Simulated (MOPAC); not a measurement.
Input for MOPAC: PM3 on C2H6GeO (SMILES C=[CH][GeH2][OH]), a point of a torsion scan.

```
PM3 1SCF PRECISE CHARGE=0 THREADS=1
C2H6GeO

C      1.73469431 1    -0.33853054 1     0.03289057 1
C      0.75498525 1     0.41560123 1    -0.43467551 1
Ge    -1.03485432 1     0.48139538 1     0.36518346 1
O     -2.06284027 1    -0.72735652 1    -0.36607323 1
H      1.59995565 1    -0.94742743 1     0.91369212 1
H      2.70966074 1    -0.38292334 1    -0.43003341 1
H      0.92559328 1     1.01897500 1    -1.31875791 1
H     -1.68819223 1     1.83243754 1     0.16059457 1
H     -1.08357664 1     0.05420108 1     1.79868941 1
H     -2.12807564 1    -0.74206954 1    -1.31822334 1
```

Program output:

```
*******************************************************************************
 **                                                                           **
 **                              MOPAC v23.2.5                                **
 **                                                                           **
 *******************************************************************************
 ** MOPAC's Digital Object Identifier: https://doi.org/10.5281/zenodo.6511958 **
 **                                                                           **
 ** Please cite the open-source release paper for use of this MOPAC version:  **
 ** J. E. Moussa and J. J. P. Stewart (2026)                                  **
 ** MOPAC: An open-source semiempirical molecular orbital program             **
 ** J. Open Source Softw., 11(119), 8025, https://doi.org/10.21105/joss.08025 **
 *******************************************************************************

                              PM3 CALCULATION RESULTS

 *******************************************************************************
 *  PM3        - The PM3 Hamiltonian to be used
 *
 *
 *
 *                 CHARGE ON SYSTEM = 0
 *
 *
 *
 *  PRECISE    - TIGHTER CRITERIA TO BE USED
 *  1SCF       - DO 1 SCF AND THEN STOP
 *  THREADS=1  - MULTI-THREADING NOT USED
 *  T=         - A TIME OF 172800.0 SECONDS REQUESTED
 *  DUMP=N     - RESTART FILE WRITTEN EVERY 7200.0 SECONDS REQUESTED
 *******************************************************************************
PM3 1SCF PRECISE CHARGE=0 THREADS=1
 C2H6GeO

   ATOM   CHEMICAL          X               Y               Z
  NUMBER   SYMBOL      (ANGSTROMS)     (ANGSTROMS)     (ANGSTROMS)

     1       C          1.73469431  *  -0.33853054  *   0.03289057  *
     2       C          0.75498525  *   0.41560123  *  -0.43467551  *
     3      Ge         -1.03485432  *   0.48139538  *   0.36518346  *
     4       O         -2.06284027  *  -0.72735652  *  -0.36607323  *
     5       H          1.59995565  *  -0.94742743  *   0.91369212  *
     6       H          2.70966074  *  -0.38292334  *  -0.43003341  *
     7       H          0.92559328  *   1.01897500  *  -1.31875791  *
     8       H         -1.68819223  *   1.83243754  *   0.16059457  *
     9       H         -1.08357664  *   0.05420108  *   1.79868941  *
    10       H         -2.12807564  *  -0.74206954  *  -1.31822334  *



          CARTESIAN COORDINATES

    NO.       ATOM           X           Y           Z

     1         C          1.7347     -0.3385      0.0329
     2         C          0.7550      0.4156     -0.4347
     3        Ge         -1.0349      0.4814      0.3652
     4         O         -2.0628     -0.7274     -0.3661
     5         H          1.6000     -0.9474      0.9137
     6         H          2.7097     -0.3829     -0.4300
     7         H          0.9256      1.0190     -1.3188
     8         H         -1.6882      1.8324      0.1606
     9         H         -1.0836      0.0542      1.7987
    10         H         -2.1281     -0.7421     -1.3182

  H: (PM3): J. J. P. STEWART, J. COMP. CHEM. 10, 209 (1989).
  C: (PM3): J. J. P. STEWART, J. COMP. CHEM. 10, 209 (1989).
  O: (PM3): J. J. P. STEWART, J. COMP. CHEM. 10, 209 (1989).
 Ge: (PM3): J. J. P. STEWART, J. COMP. CHEM. 12, 320-341 (1991).

           Empirical Formula: C2 H6 O Ge  =    10 atoms



      MOLECULAR POINT GROUP   :   C1


      RHF CALCULATION, NO. OF DOUBLY OCCUPIED LEVELS = 12


 -------------------------------------------------------------------------------
 PM3 1SCF PRECISE CHARGE=0 THREADS=1
 C2H6GeO



     1SCF WAS SPECIFIED, SO BFGS WAS NOT USED
     SCF FIELD WAS ACHIEVED


                              PM3 CALCULATION
                                                       MOPAC v23.2.5 Linux




          FINAL HEAT OF FORMATION =        -20.37589 KCAL/MOL =     -85.25274 KJ/MOL


          COSMO AREA              =        120.86 SQUARE ANGSTROMS
          COSMO VOLUME            =        108.97 CUBIC ANGSTROMS

          IONIZATION POTENTIAL    =         10.419226 EV
          HOMO LUMO ENERGIES (EV) =        -10.419  0.152
          NO. OF FILLED LEVELS    =         12
          MOLECULAR WEIGHT        =        118.6588         POINT GROUP:  C1

          MOLECULAR DIMENSIONS (Angstroms)

            Atom       Atom       Distance
            H     8    H     6     4.95961
            H     9    H     7     3.42361
            H    10    H     6     2.84968


          SCF CALCULATIONS        =          1





   ATOM   CHEMICAL          X               Y               Z
  NUMBER   SYMBOL      (ANGSTROMS)     (ANGSTROMS)     (ANGSTROMS)

     1       C          1.73469431  *  -0.33853054  *   0.03289057  *
     2       C          0.75498525  *   0.41560123  *  -0.43467551  *
     3      Ge         -1.03485432  *   0.48139538  *   0.36518346  *
     4       O         -2.06284027  *  -0.72735652  *  -0.36607323  *
     5       H          1.59995565  *  -0.94742743  *   0.91369212  *
     6       H          2.70966074  *  -0.38292334  *  -0.43003341  *
     7       H          0.92559328  *   1.01897500  *  -1.31875791  *
     8       H         -1.68819223  *   1.83243754  *   0.16059457  *
     9       H         -1.08357664  *   0.05420108  *   1.79868941  *
    10       H         -2.12807564  *  -0.74206954  *  -1.31822334  *

                             CARTESIAN COORDINATES

   1    C        1.734694310    -0.338530540     0.032890570
   2    C        0.754985250     0.415601230    -0.434675510
   3   Ge       -1.034854320     0.481395380     0.365183460
   4    O       -2.062840270    -0.727356520    -0.366073230
   5    H        1.599955650    -0.947427430     0.913692120
   6    H        2.709660740    -0.382923340    -0.430033410
   7    H        0.925593280     1.018975000    -1.318757910
   8    H       -1.688192230     1.832437540     0.160594570
   9    H       -1.083576640     0.054201080     1.798689410
  10    H       -2.128075640    -0.742069540    -1.318223340


           Empirical Formula: C2 H6 O Ge  =    10 atoms



      MOLECULAR POINT GROUP   :   C1


                  EIGENVALUES
 -35.29930 -32.47335 -20.37791 -17.13846 -16.04481 -15.41943 -14.04946 -13.03595
 -12.67032 -11.04897 -10.57057 -10.41923   0.15225   0.29783   0.65154   1.39944
   2.95052   3.85235   4.07831   5.24580   5.44108   5.66257


              NET ATOMIC CHARGES AND DIPOLE CONTRIBUTIONS

  ATOM NO.   TYPE          CHARGE      No. of ELECS.   s-Pop       p-Pop
    1          C          -0.106275        4.1063     1.18001     2.92627
    2          C          -0.279458        4.2795     1.24492     3.03454
    3         Ge           0.520256        3.4797     0.76565     2.71410
    4          O          -0.471146        6.4711     1.76810     4.70305
    5          H           0.076856        0.9231     0.92314
    6          H           0.073346        0.9267     0.92665
    7          H           0.089710        0.9103     0.91029
    8          H          -0.072198        1.0722     1.07220
    9          H          -0.028359        1.0284     1.02836
   10          H           0.197269        0.8027     0.80273
 DIPOLE           X         Y         Z       TOTAL
 POINT-CHG.     0.844     1.072     0.375     1.415
 HYBRID         0.303    -0.032    -0.835     0.889
 SUM            1.147     1.040    -0.459     1.615


          ATOMIC ORBITAL ELECTRON POPULATIONS

     Atom    s        px        py        pz
    1  C   1.18001   0.96969   0.96665   0.98993
    2  C   1.24492   1.01232   1.01047   1.01175
    3 Ge   0.76565   0.84826   0.88578   0.98006
    4  O   1.76810   1.75091   1.67907   1.27307
    5  H   0.92314
    6  H   0.92665
    7  H   0.91029
    8  H   1.07220
    9  H   1.02836
   10  H   0.80273

 **********************
 *                    *
 * JOB ENDED NORMALLY *
 *                    *
 **********************




 == MOPAC DONE ==
```

The run finished.

Cost: about 0.020 core-seconds (a rough figure).
